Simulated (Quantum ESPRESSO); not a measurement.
## Input and output of a self-consistent single point for LuPt₃ (P1, 4 atoms in the cell) (Quantum ESPRESSO)

Level of theory: PBEsol, PSlibrary ultrasoft (PBE) pseudopotentials (plane waves; Quantum ESPRESSO 7.5).

Input as run:

```fortran
&CONTROL
 calculation = 'scf'
 prefix = 'LuPt3'
 outdir = './tmp'
 pseudo_dir = './'
 tprnfor = .true.
 tstress = .true.
/
&SYSTEM
 ibrav = 0
 nat = 4
 ntyp = 2
 ecutwfc = 50
 ecutrho = 500
 occupations = 'smearing'
 smearing = 'fermi-dirac'
 degauss = 0.0099958
 input_dft = 'pbesol'
/
&ELECTRONS
 conv_thr = 1.0d-9
 mixing_beta = 0.4
/
ATOMIC_SPECIES
Lu   174.9668  Lu.pbe-spdn-rrkjus_psl.1.0.0.UPF
Pt   195.0840  Pt.pbe-n-rrkjus_psl.1.0.0.UPF
CELL_PARAMETERS {angstrom}
   4.045790000     0.000000000     0.000000000
   0.000000000     4.045790000     0.000000000
   0.000000000     0.000000000     4.045790000
ATOMIC_POSITIONS {crystal}
Lu    0.014342000   -0.013286000    0.020823000
Pt   -0.034683000    0.499075000    0.512816000
Pt    0.495063000    0.009421000    0.474201000
Pt    0.525278000    0.504790000   -0.007840000
K_POINTS {automatic}
5 5 5  0 0 0
```

Log, with long lists cut:

```
     file Lu.pbe-spdn-rrkjus_psl.1.0.0.UPF: wavefunction(s)  5P renormalized
     file Pt.pbe-n-rrkjus_psl.1.0.0.UPF: wavefunction(s)  6S renormalized
     G-vector sticks info
     --------------------
     sticks:   dense  smooth     PW     G-vecs:    dense   smooth      PW
     Sum        2337     941    277                84439    21367    3407

     bravais-lattice index     =            0
     lattice parameter (alat)  =       7.6454  a.u.
     unit-cell volume          =     446.8961 (a.u.)^3
     number of atoms/cell      =            4
     number of atomic types    =            2
     number of electrons       =        41.00
     number of Kohn-Sham states=           25
     kinetic-energy cutoff     =      50.0000  Ry
     charge density cutoff     =     500.0000  Ry
     scf convergence threshold =      1.0E-09
     mixing beta               =       0.4000
     number of iterations used =            8  plain     mixing
     Exchange-correlation= PBESOL
                           (   1   4  10   8   0   0   0)

     crystal axes: (cart. coord. in units of alat)
               a(1) = (   1.000000   0.000000   0.000000 )
               a(2) = (   0.000000   1.000000   0.000000 )
               a(3) = (   0.000000   0.000000   1.000000 )

     reciprocal axes: (cart. coord. in units 2 pi/alat)
               b(1) = (  1.000000  0.000000  0.000000 )
               b(2) = (  0.000000  1.000000  0.000000 )
               b(3) = (  0.000000  0.000000  1.000000 )

     ./Lu.pbe-spdn-rrkjus_psl.1.0.0.UPF
     Pseudo is Ultrasoft + core correction, Zval = 11.0
     Using radial grid of 1271 points,  6 beta functions with:
     Q(r) pseudized with 0 coefficients

     ./Pt.pbe-n-rrkjus_psl.1.0.0.UPF
     Pseudo is Ultrasoft + core correction, Zval = 10.0
     Using radial grid of 1277 points,  6 beta functions with:
     Q(r) pseudized with 0 coefficients

     atomic species   valence    mass     pseudopotential
     Lu               11.00   174.96680     Lu( 1.00)
     Pt               10.00   195.08400     Pt( 1.00)

     No symmetry found

   Cartesian axes

     site n.     atom                  positions (alat units)
         1        Lu     tau(   1) = (   0.0143420  -0.0132860   0.0208230  )
         2        Pt     tau(   2) = (  -0.0346830   0.4990750   0.5128160  )
         3        Pt     tau(   3) = (   0.4950630   0.0094210   0.4742010  )
         4        Pt     tau(   4) = (   0.5252780   0.5047900  -0.0078400  )

     number of k points=    63  Fermi-Dirac smearing, width (Ry)=  0.0100
                       cart. coord. in units 2pi/alat
        k(    1) = (   0.0000000   0.0000000   0.0000000), wk =   0.0160000
        k(    2) = (   0.0000000   0.0000000   0.2000000), wk =   0.0320000
        k(    3) = (   0.0000000   0.0000000   0.4000000), wk =   0.0320000
   [... 60 lines left out ...]

     Dense  grid:    84439 G-vectors     FFT dimensions: (  60,  60,  60)

     Smooth grid:    21367 G-vectors     FFT dimensions: (  36,  36,  36)

     Initial potential from superposition of free atoms

     starting charge      40.9838, renormalised to      41.0000

     Self-consistent Calculation

     iteration #  1     ecut=    50.00 Ry     beta= 0.40
     Davidson diagonalization with overlap
     ethr =  1.00E-02,  avg # of iterations =  2.0

     total energy              =    -320.22531515 Ry
     estimated scf accuracy    <       0.64997241 Ry

     iteration #  2     ecut=    50.00 Ry     beta= 0.40
     Davidson diagonalization with overlap
     ethr =  1.59E-03,  avg # of iterations =  2.5

     total energy              =    -320.42643181 Ry
     estimated scf accuracy    <       0.07400104 Ry

     iteration #  3     ecut=    50.00 Ry     beta= 0.40
     Davidson diagonalization with overlap
     ethr =  1.80E-04,  avg # of iterations =  2.9

     total energy              =    -320.43457628 Ry
     estimated scf accuracy    <       0.01207908 Ry

   [... 7 blocks of this kind left out ...]

     iteration # 11     ecut=    50.00 Ry     beta= 0.40
     Davidson diagonalization with overlap
     ethr =  8.96E-10,  avg # of iterations =  2.0

     total energy              =    -320.44044099 Ry
     estimated scf accuracy    <       0.00000007 Ry

     iteration # 12     ecut=    50.00 Ry     beta= 0.40
     Davidson diagonalization with overlap
     ethr =  1.67E-10,  avg # of iterations =  3.9

     End of self-consistent calculation

          k = 0.0000 0.0000 0.0000 (  2721 PWs)   bands (ev):

   -38.3300  -9.2210  -9.2037  -9.2004   7.2814  10.2908  10.3554  10.4202
    10.7617  10.8107  10.8533  13.5410  13.6088  13.6877  15.1956  15.2182
    16.1386  16.5783  16.6047  16.6697  18.7964  18.8450  18.9972  20.5586
    20.7867

          k = 0.0000 0.0000 0.2000 (  2669 PWs)   bands (ev):

   -38.3292  -9.2457  -9.2182  -9.2064   7.8133  10.5046  10.6589  10.7282
    10.9553  11.1204  11.2036  13.2650  13.7199  13.8662  14.5799  15.1594
    15.4479  15.5593  15.9334  16.6222  16.6312  19.3001  19.3947  20.3868
    21.4488

   [... 61 blocks of this kind left out ...]

     the Fermi energy is    16.3475 ev

!    total energy              =    -320.44044102 Ry
     estimated scf accuracy    <          3.6E-10 Ry
     smearing contrib. (-TS)   =      -0.00906748 Ry
     internal energy E=F+TS    =    -320.43137354 Ry

     The total energy is F=E-TS. E is the sum of the following terms:
     one-electron contribution =      34.62054087 Ry
     hartree contribution      =      23.56371049 Ry
     xc contribution           =    -126.98328982 Ry
     ewald contribution        =    -251.63233509 Ry

     convergence has been achieved in  12 iterations

     Forces acting on atoms (cartesian axes, Ry/au):

     atom    1 type  1   force =    -0.00877111    0.02047016   -0.03832604
     atom    2 type  2   force =     0.07257719    0.00039099   -0.02044026
     atom    3 type  2   force =    -0.00467977   -0.01208885    0.04913467
     atom    4 type  2   force =    -0.05912631   -0.00877230    0.00963163

     Total force =     0.117890     Total SCF correction =     0.000020

          total   stress  (Ry/bohr**3)                   (kbar)     P=       -9.43
  -0.00000167   0.00004893  -0.00006844           -0.25        7.20      -10.07
   0.00004893  -0.00020348   0.00000477            7.20      -29.93        0.70
  -0.00006844   0.00000477   0.00001284          -10.07        0.70        1.89

   JOB DONE.
```

The run converged in 12 iterations.

The starting cell comes from a database of computed structures (which also holds hypothetical and non-ambient phases and stackings), without a prior relaxation at this level. Its atoms were displaced at random from the sites of space group no. 221. Spin polarisation is off. Forces in this geometry exceed 1 eV/Å.

Cost on one core of a shared machine: roughly 60 s.
